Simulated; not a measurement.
Worked example: self-consistent single point of MoSi₂ (P1, 3 atoms in the cell) in the unnamed code.

Method: PBE (plane waves, PAW; the unnamed code).

The change in words: lattice scaled by 0.98. Reference geometry:
```
MoSi2
1.0
   -1.60500     1.60500     3.92500
    1.60500    -1.60500     3.92500
    1.60500     1.60500    -3.92500
Si Mo
2 1
Direct
  0.65498   0.67219   0.00563
  0.34358   0.34846   0.02831
  0.00144   0.97936   0.96605
```

Reference input (self-consistent single point, DFT, PBE, plane waves, default PAW files): kpoints.mp_grid.grid = 5 5 7; hamiltonian.xc = pbe; hamiltonian.pseudopotentials = {kind: paw} (the program's default PAW files); scf.occupations.method = fermi_dirac; scf.occupations.width = 0.1 eV. This run's input differs from it in these lines:

```diff
@@ -2,5 +2,5 @@
   lattice:
-    - [-1.605000, 1.605000, 3.925000]
-    - [1.605000, -1.605000, 3.925000]
-    - [1.605000, 1.605000, -3.925000]
+    - [-1.572900, 1.572900, 3.846500]
+    - [1.572900, -1.572900, 3.846500]
+    - [1.572900, 1.572900, -3.846500]
   atoms:
```

The program printed (abridged):

```
SCF iter   1: F=—  HF=-6228.823191 eV  |F-HF|=—  |Δ(HF+E_count)|=         —  Δρ=4.55e-3  dr2=6.35e-3  ethr=1.77e-3  ⟨swp⟩=5.0  Hψ=7597  notcnv=0
all-band conjugate gradients solve this SCF's bands
preconditioner: auto → Kerker (q_TF=auto, 2.490 Å⁻¹)
SCF iter   2: F=—  HF=-6228.822296 eV  |F-HF|=—  |Δ(HF+E_count)|=   8.95e-4  Δρ=2.56e-3  dr2=2.30e-3  ethr=2.89e-5  ⟨swp⟩=1.1  Hψ=2035  notcnv=0
SCF iter   3: F=—  HF=-6228.821796 eV  |F-HF|=—  |Δ(HF+E_count)|=   5.01e-4  Δρ=2.72e-4  dr2=2.31e-5  ethr=1.04e-5  ⟨swp⟩=2.3  Hψ=1946  notcnv=0
SCF iter   4: F=—  HF=-6228.821792 eV  |F-HF|=—  |Δ(HF+E_count)|=   3.19e-6  Δρ=5.25e-5  dr2=1.27e-6  ethr=1.05e-7  ⟨swp⟩=2.7  Hψ=2334  notcnv=0
SCF iter   5: F=—  HF=-6228.821792 eV  |F-HF|=—  |Δ(HF+E_count)|=   1.21e-7  Δρ=2.29e-5  dr2=2.69e-7  ethr=5.75e-9  ⟨swp⟩=2.4  Hψ=1961  notcnv=0
SCF iter   6: F=-6228.821792 eV  HF=-6228.821792 eV  |F-HF|=7.39e-9  |Δ(HF+E_count)|=   4.88e-8  Δρ=5.73e-6  dr2=1.37e-8  ethr=4.55e-10  ⟨swp⟩=4.8  Hψ=5078  notcnv=0
SCF 1 converged in 6 iterations: F = -6228.821792 eV  dr2 = 1.37e-8
Free energy (F): -6228.821792 eV
Internal energy: -6228.813851 eV  (E = F + TS)
E sigma→0 (E₀):  -6228.817821 eV
Entropy (-TS):   -0.007941 eV (-2.647 meV/atom)
Fermi energy:    17.014032 eV
--- Forces (eV/Å), atoms counted from 1 ---
  atom   1  Si    -0.91625989     0.19559099     0.98466889
  atom   2  Si    -0.72024944    -0.48051671     0.35061647
  atom   3  Mo     1.63650519     0.28492365    -1.33527390
--- Stress (GPa, compression-positive) ---
       17.107929       0.457006      -1.398069
        0.457006      18.455974       0.397464
       -1.398068       0.397464      20.942750
  P = ⅓ Tr σ = 18.8356 GPa (188.356 kbar)
  The stress holds the Pulay correction. Without it, at fixed plane waves, as pw.x and ABINIT print it: P = 18.7917 GPa
```

The run converged in 6 iterations. Against the reference run the free energy goes up by 53.8 meV/atom, the pressure goes from 3.70 to 18.84 GPa and the largest force goes from 1.701 to 2.131 eV/Å.

The starting cell has typed, rounded lattice constants, without a prior relaxation at this level. Its atoms were displaced at random from the sites of space group no. 139. For this run, on top of that: lattice scaled by 0.98. Spin polarisation is off. With a pressure of about 19 GPa the cell is away from its equilibrium volume at this level. Forces in this geometry exceed 1 eV/Å. The unnamed code's pressure includes its estimate of the finite-basis (Pulay) stress.

Keys are those of the unnamed code.
